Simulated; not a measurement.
# WS2 (Tungstenite): a many-body input that goes wrong, and its mend

What is wrong with this input for WS2 (Tungstenite)?

Calculated with an electronic-structure code; Bethe-Salpeter equation with static RPA screening on PBE, plane waves, PAW.

The database entry behind the starting cell differs from later determinations by our own check (an axis about 1.4 % long against later determinations), so it need not match the best structure at ambient conditions.

### 1. Starting point

It takes space group P6_3/mmc (No. 194, hexagonal). The conventional cell has a = 3.180 Å, b = 3.180 Å, c = 12.500 Å, α = 90.00°, β = 90.00°, γ = 120.00°. W has 6 S at 2.41 Å nearest. S has 3 W at 2.41 Å nearest. Farther neighbours and most contacts between anions are not listed.

Structure file:

```cif
data_structure
_symmetry_space_group_name_H-M 'P6_3/mmc'
_symmetry_Int_Tables_number 194
_cell_length_a 3.1800
_cell_length_b 3.1800
_cell_length_c 12.5000
_cell_angle_alpha 90.000
_cell_angle_beta 90.000
_cell_angle_gamma 120.000
_cell_volume 109.47
loop_
_atom_site_label
_atom_site_type_symbol
_atom_site_symmetry_multiplicity
_atom_site_Wyckoff_symbol
_atom_site_fract_x
_atom_site_fract_y
_atom_site_fract_z
_atom_site_occupancy
W1 W 2 c 0.33333 0.66667 0.25000 1
S1 S 4 f 0.33333 0.66667 0.62500 1
```

The cell and positions come from the Crystallography Open Database and are kept as given unless a step says otherwise. Spin-orbit coupling is left out unless a step names it. The default PAW set here is soft_2. Its files were made with PBE.

### 2. First try

input.yaml reads:

```yaml
crystal:
  lattice:
    - [3.18, 0.0, 0.0]
    - [-1.59, 2.753960784, 0.0]
    - [0.0, 0.0, 12.5]
  atoms:
    - { symbol: W, position: [0.3333333333, 0.6666666667, 0.25] }
    - { symbol: W, position: [0.6666666667, 0.3333333333, 0.75] }
    - { symbol: S, position: [0.3333333333, 0.6666666667, 0.625] }
    - { symbol: S, position: [0.6666666667, 0.3333333333, 0.125] }
    - { symbol: S, position: [0.3333333333, 0.6666666667, 0.875] }
    - { symbol: S, position: [0.6666666667, 0.3333333333, 0.375] }
kpoints:
  mp_grid: { grid: [6, 6, 2] }
hamiltonian:
  xc: pbe
scf:
  occupations: { method: fixed }
gw:
  n_empty_bands: 115
  ecut_chi: 60
  qp_bands: [v2, c2]
  qp_kpoints: []
  bse: { transition_bands: [v2, c2], scissors: -2.7 }
```

Command:

```console
$ dft run input.yaml --threads 3 --pin off --max-ram 64512MiB --backend cuda --events-out ev --progress --plain --runs-dir out --devices 1 --max-vram 24GiB  # rebuilt from the run's record
```

Numbers of over 12 decimals in the logs are rounded to 6 here.

The program printed:

```text
GPUs: using 1 of 1 available (devices: 1).
Engine: dft, x86_64-unknown-linux-gnu
Pseudopotentials: kind: paw
Pseudopotential: W, paw, valence charge 14, recommended cutoff 420 eV (normal), W.paw
Pseudopotential: S, paw, valence charge 6, recommended cutoff 420 eV (normal), S.paw
Functional definition: PBE
  parameter kappa = 0.804
  parameter beta = 0.066725
  exchange = pbe_x(kappa = kappa, mu = beta*pi^2/3)
  correlation = pbe_c(beta = beta)
device memory: the entry about to start is reckoned to put 1.1 GiB on a device that reports 64.2 GiB free (of which the cap on the GPU budget leaves the run 24.0 GiB)
GPU FFT provider: cuFFT
GPU libraries: cuBLAS 13.8.2, cuFFT 12.4.0, cuSOLVER 12.3.4
Crystal: 6 atoms, lattice volume = 109.470 Å³
Basis set: ecut = 420 eV, 2129 PW (Γ)
Bands: 32, of which v1, the nominal top of the filled ones, is band 26 counted from 1 (25 counted from 0)
Symmetry: 24 space group operations
Space group: P63/mmc (ITA 194), of the structure as read, at distance tolerance 4.8e-5 Å
k-points: 14 of 72
Non-local potential: W, projectors of the file, l = 0: 3, l = 1: 2, l = 2: 2, l = 3: 1
Non-local potential: S, projectors of the file, l = 0: 2, l = 1: 2, l = 2: 2
PAW form: soft (Blöchl's): semilocal exchange-correlation on the pseudo side does not see the compensation charge
PAW one-centre angular grid: W, 590 points (default); XC on 64 Gauss nodes
PAW one-centre angular grid: S, 110 points (default); XC on 64 Gauss nodes
Initial density: superposition of atomic densities (neutral atoms: chi_scale 0, normalization atom), corrected by the library's trained network
Initial wavefunctions: pseudopotential atomic-orbital guess
GPU buffer pool allocated for 51840 grid points (all kernels)
GPU transforms: local potential and band sums: pruned to the plane-wave sphere, on 24×24×90
Functional: x = pbe(κ = 0.804, μ = 0.219515), c = pbe(β = 0.066725)
SCF iter   1: F=—  HF=-24382.787099 eV  |F-HF|=—  |Δ(HF+E_count)|=         —  Δρ=5.12e-3  dr2=1.66e-2  ethr=1.77e-3  ⟨swp⟩=5.0  Hψ=1822  notcnv=0  defer=33
preconditioner: auto → Resta (q_TF=auto, 2.410 Å⁻¹)  ε∞=7.5  [insulator: Δε(μ)=1.041 eV  Ē_g=8.375 eV  n_scr=26 (ndim 8)  ℏωp=21.3 eV  f_vac=0.025  ε∞_Penn≈7.5]
SCF iter   2: F=—  HF=-24382.791492 eV  |F-HF|=—  |Δ(HF+E_count)|=   4.39e-3  Δρ=2.73e-3  dr2=2.14e-3  ethr=3.19e-5  ⟨swp⟩=2.1  Hψ=754  notcnv=0  defer=54
SCF iter   3: F=—  HF=-24382.795206 eV  |F-HF|=—  |Δ(HF+E_count)|=   3.71e-3  Δρ=1.19e-3  dr2=4.51e-4  ethr=4.11e-6  ⟨swp⟩=2.1  Hψ=674  notcnv=0  defer=54
SCF iter   4: F=—  HF=-24382.796136 eV  |F-HF|=—  |Δ(HF+E_count)|=   9.30e-4  Δρ=6.56e-5  dr2=5.11e-6  ethr=8.68e-7  ⟨swp⟩=2.0  Hψ=711  notcnv=0  defer=54
SCF iter   5: F=—  HF=-24382.796141 eV  |F-HF|=—  |Δ(HF+E_count)|=   4.87e-6  Δρ=1.33e-5  dr2=1.99e-7  ethr=9.83e-9  ⟨swp⟩=2.0  Hψ=748  notcnv=0  defer=8
SCF iter   6: F=-24382.796141 eV  HF=-24382.796141 eV  |F-HF|=1.17e-8  |Δ(HF+E_count)|=   6.12e-8  Δρ=4.36e-6  dr2=2.76e-8  ethr=1.92e-10  ⟨swp⟩=5.3  Hψ=1391  notcnv=0
SCF 1 converged in 6 iterations: F = -24382.796141 eV  dr2 = 2.76e-8
[...]
device memory: the entry about to start is reckoned to put 1.2 GiB (of the 1.3 GiB reckoned in all, the device holds 0.1 GiB already) on a device that reports 64.2 GiB free (of which the cap on the GPU budget leaves the run 23.9 GiB)
NSCF: frozen V_eff on 14 k-points, pencils in batches of 32, up to order 128
[...]
WARN: gw: not made: G₀W₀ refused: gw.bse.scissors = -2.7 eV closes the least direct gap, 1.737346 eV on the levels of the self-consistent loop at fractional k = (0.333333, 0.333333, 0.000000) (k-index 12, counted from 0). Give a shift above -1.736794 eV, or none. The gap that is left must also exceed the exciton binding energy, and this is tested only in the Bethe–Salpeter solve. The run goes on to what it still can, and will not end as completed
SCF converged after 6 iterations
Free energy (F): -24382.796141 eV
Harris-Foulkes:  -24382.796141 eV  (|F-HF|=1.17e-8)
Internal energy: -24382.796141 eV  (E = F + TS)
E sigma→0 (E₀):  -24382.796141 eV
Fermi energy:    11.265030 eV
--- Per-component energies (eV) ---
  E_band       = -395.988630
  E_kinetic    = 1332.635153
  E_local      = -3640.499129  (includes V_loc(G=0)·N_el)
  E_nonlocal   = 114.712486
  E_hartree    = 1448.762133
  E_xc         = -924.384668
  E_vxc        = -830.176343  (∫ρ·V_xc dr)
  E_paw        = -19526.258880  (= ΣΔE_a)
  E_vpaw       = -270.187352  (= ΣTr[D̂ρ^β])
  E_aug_tail   = -0.000119  (compensation charges beyond the density's cutoff)
  E_ewald      = -3187.763116
  E_smearing   = -0.000000  (= −TS)
  E_closure    = 0.000000  (closes the sum)
  Σ components = -24382.796141   (vs F -24382.796141, Δ=0.00e0)
--- Band table (eV; the first three rows and the last of 14) ---
  k-point 0: bands = [... 22 lower, 8.9990, 9.6943, 10.1732, 11.2650, 13.5108, 13.5108, 13.5186, 13.5186, ... 2 higher]
  k-point 1: bands = [... 22 lower, 8.9778, 8.9778, 10.9613, 10.9613, 13.5077, 13.5077, 13.5077, 13.5077, ... 2 higher]
  k-point 2: bands = [... 22 lower, 8.9492, 9.7774, 10.0915, 10.4572, 12.8394, 13.2618, 13.3693, 13.4536, ... 2 higher]
  k-point 13: bands = [... 22 lower, 8.2312, 8.2312, 10.6075, 10.6075, 12.4366, 12.4366, 13.9183, 13.9183, ... 2 higher]
```

Wall time 3 s (1 × NVIDIA H100 80GB HBM3 (shared by 3 runs) with 3 threads of AMD EPYC 7R13 (Zen 3), shared host); peak memory 0.94 GiB.

**Diagnosis.**

The self-consistent loop converged; the step after it was not made. The program's words: G₀W₀ refused: gw.bse.scissors = -2.7 eV closes the least direct gap, 1.737346 eV on the levels of the self-consistent loop at fractional k = (0.333333, 0.333333, 0.000000) (k-index 12, counted from 0). Give a shift above -1.736794 eV, or none. The gap that is left must also exceed the exciton binding energy, and this is tested only in the Bethe–Salpeter solve

The fault: negative scissors that close the gap. A shift more negative than minus the least direct gap leaves transitions of zero or negative energy.

### 3. A better input

Optical absorption needs the electron-hole interaction, solved here in a basis of vertical transitions on the mesh. The screening is rebuilt for this mesh, statically, with 177 empty bands and 150 eV, which need not match the G0W0 run that gave the shift.

input.yaml, as its differences from that of step 2:

```diff
@@ -19,6 +19,14 @@
 gw:
-  n_empty_bands: 115
-  ecut_chi: 60
-  qp_bands: [v2, c2]
+  n_empty_bands: 177
+  ecut_chi: 150
+  qp_bands: [v1, c1]
   qp_kpoints: []
-  bse: { transition_bands: [v2, c2], scissors: -2.7 }
+  bse:
+    transition_bands: [v12, c6]
+    qp_source: scissors
+    spin: both
+    broadening: 0.15
+    e_max: 8
+    de: 0.05
+    n_excitons: 12
+    scissors: 0.413
```

The program printed:

```text
GPUs: using 1 of 1 available (devices: 1).
[...]
GPU FFT provider: cuFFT
GPU libraries: cuBLAS 13.8.2, cuFFT 12.4.0, cuSOLVER 12.3.4
Crystal: 6 atoms, lattice volume = 109.470 Å³
Basis set: ecut = 420 eV, 2129 PW (Γ)
Bands: 32, of which v1, the nominal top of the filled ones, is band 26 counted from 1 (25 counted from 0)
Symmetry: 24 space group operations
[...]
k-points: 14 of 72
[...]
GPU buffer pool allocated for 51840 grid points (all kernels)
[...]
SCF iter   1: F=—  HF=-24382.787099 eV  |F-HF|=—  |Δ(HF+E_count)|=         —  Δρ=5.12e-3  dr2=1.66e-2  ethr=1.77e-3  ⟨swp⟩=5.0  Hψ=1822  notcnv=0  defer=33
[...]
SCF iter   6: F=-24382.796141 eV  HF=-24382.796141 eV  |F-HF|=1.17e-8  |Δ(HF+E_count)|=   6.12e-8  Δρ=4.36e-6  dr2=2.76e-8  ethr=1.92e-10  ⟨swp⟩=5.3  Hψ=1391  notcnv=0
SCF 1 converged in 6 iterations: F = -24382.796141 eV  dr2 = 2.76e-8
[...]
no quasiparticle row is asked (gw.qp_kpoints: []): no self-energy is formed
--- BSE, the full Hamiltonian: transition bands 15..32 (1-based), QP source scissors Δ = 0.4130 eV, η = 0.1500 eV ---
  direct gap over the transition bands E_g = 2.1503 eV
  independent-particle ε₂ (isotropic): the first peak in photon energy that reaches 0.5 of the largest value on the photon grid stands at 2.2500 eV
  singlet: D = 5208 transitions (at most N_k N_v N_c = 72·12·8), matrices of 18.10 MB by symmetry, their asymmetry as assembled 9.32e-13
    solver: dense (5208 poles)
    ε₂ (isotropic): the first peak in photon energy that reaches 0.5 of the largest value on the photon grid stands at 1.9500 eV
    lowest excitons Ω (binding E_g − Ω): Ω1 = 1.9274 eV (0.2229 eV) Ω2 = 1.9274 eV (0.2229 eV) Ω3 = 1.9274 eV (0.2229 eV)
  triplet (exchange-off; dark — its exciton energies are the physical product): D = 5208 transitions (at most N_k N_v N_c = 72·12·8), matrices of 18.10 MB by symmetry, their asymmetry as assembled 9.37e-13
    solver: dense (5208 poles)
[...]
[key lines of the parts left out:]
SCF converged after 6 iterations
Free energy (F): -24382.796141 eV
Fermi energy:    11.265030 eV
```

Elapsed: 25 s, on 1 × NVIDIA H100 80GB HBM3 (shared by 3 runs) with 3 threads; peak memory 1.7 GiB.

This step gave:

| Property | Result |
| --- | --- |
| RPA ε∞ on this mesh (eigenvalues) | 5.407, 13.96, 13.96 |
| lowest singlet exciton | 1.927 eV |
| binding of the lowest state below the direct gap | 0.2229 eV |
| first strong exciton (over a fiftieth of the strongest listed) | 1.927 eV |
| direct gap of the transition levels | 2.150 eV |
| transitions in the window | 5208 |
| lowest triplet exciton | 1.887 eV |
| triplet binding | 0.2636 eV |

The binding is 0.99 times the screened Coulomb term of one mesh cell (0.22 eV), so it is not shown settled. The estimate is rough where screening is anisotropic.

The lowest singlet stands at 1.927 eV, 0.223 eV under the least direct gap on its mesh.

### 4. Outcome

```
first try  : the many-body step was refused after 3 s
better run : lowest singlet 1.93 eV (6×6×2 mesh, bands v12 to c6, scissors 0.413 eV, screening to 150 eV, broadening 0.15 eV)
```

What this shows: With a shift of +0.41 eV, taken from G0W0, the step runs. The lowest singlet lies at 1.927 eV, 0.223 eV below the direct gap of 2.150 eV and is bright. The many-body steps are scalar-relativistic: spin-orbit coupling is not in them.

[Paths, hosts, dates, memory and timing lines, banners, echoed tables and standing remarks are left out of the program output.]

[Logs are printed without paths, hosts, clocks, repeated set-up lines and the standing remarks that a program may print on its own settings, such as how far it seeks lower states.]

[Runs of the session that timed out or met a known fault of the program may be left out.]

[Cells called generated may have been cut or substituted from an entry of the Crystallography Open Database or the Materials Project.]

[Hosts, paths, dates, database ids (printed as entryN), source tags and the programs' standing remarks are cut or masked in the printed files.]
